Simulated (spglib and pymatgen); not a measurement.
Space group P4/mmm (No. 123); a = 4.238 Å, b = 4.238 Å, c = 5.453 Å, α = 90.00°, β = 90.00°, γ = 90.00°

```csv
atom,site,symmetry,x,y,z
Pr,1b,4/mmm,0.0000,0.0000,0.5000
Si,2h,4mm,0.5000,0.5000,0.2776
Mo,2f,mmm.,0.0000,0.5000,0.0000
C,1a,4/mmm,0.0000,0.0000,0.0000
```

**Question.** Decompose the zone-centre vibrations into irreducible representations and say which are IR or Raman active.

**Answer.** Point group 4/mmm, 6 atoms in the primitive cell, 18 modes. Γ = A1g + Eg + 4A2u + B2u + 5Eu. Acoustic: A2u + Eu. IR active: 3A2u + 4Eu. Raman active: A1g + Eg. Silent: B2u. (Labels as in phonopy's character tables, standard setting.)

The structure is the DFT-relaxed one (GGA, GGA+U or r2SCAN) of Materials Project entry mp-21891. Analysis: spglib and pymatgen, 0.01 Å.
